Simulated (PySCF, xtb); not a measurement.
Be3, SMILES [Be]1[Be][Be]1.

GFN2-xTB run with xtb at its own geometry gives an orbital gap of 2.54 eV and a dipole moment of 0.00 D.

Geometry: B3LYP-D3(BJ)/def2-TZVPD.

Problem. What does PBE0/def2-TZVPD (PySCF) give? (An estimate is asked for; the answer gives what the named calculation found.)

Solution. gap 2.60 eV (levels -5.58 and -2.98 eV), dipole 0.00 D.
